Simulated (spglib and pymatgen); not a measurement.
**SmCu₄Pd in R3m**

Space group R3m, hexagonal axes (No. 160); a = b = 4.9385 Å, c = 13.0156 Å, α = β = 90.00°, γ = 120.00°

```csv
atom,site,symmetry,x,y,z
Sm,3a,3m,0.0000,0.0000,0.0003
Cu,9b,.m,0.1672,0.3344,0.2020
Cu,3a,3m,0.0000,0.0000,0.7721
Pd,3a,3m,0.0000,0.0000,0.3717
```

Q: Generate every atomic position in the conventional cell.

A: 18 atoms, in fractional coordinates:

| atom | x | y | z |
|---|---|---|---|
| Sm | 0.0000 | 0.0000 | 0.0003 |
| Sm | 0.3333 | 0.6667 | 0.6670 |
| Sm | 0.6667 | 0.3333 | 0.3336 |
| Cu | 0.1672 | 0.3344 | 0.2020 |
| Cu | 0.1672 | 0.8328 | 0.2020 |
| Cu | 0.3323 | 0.1661 | 0.5353 |
| Cu | 0.5005 | 0.0011 | 0.8687 |
| Cu | 0.5005 | 0.4995 | 0.8687 |
| Cu | 0.6656 | 0.8328 | 0.2020 |
| Cu | 0.8339 | 0.1661 | 0.5353 |
| Cu | 0.8339 | 0.6677 | 0.5353 |
| Cu | 0.9989 | 0.4995 | 0.8687 |
| Cu | 0.0000 | 0.0000 | 0.7721 |
| Cu | 0.3333 | 0.6667 | 0.4388 |
| Cu | 0.6667 | 0.3333 | 0.1054 |
| Pd | 0.0000 | 0.0000 | 0.3717 |
| Pd | 0.3333 | 0.6667 | 0.0384 |
| Pd | 0.6667 | 0.3333 | 0.7050 |

Coordinates from mp-1219099 of the Materials Project (computed, not measured). Worked out with spglib and pymatgen to 0.01 Å.
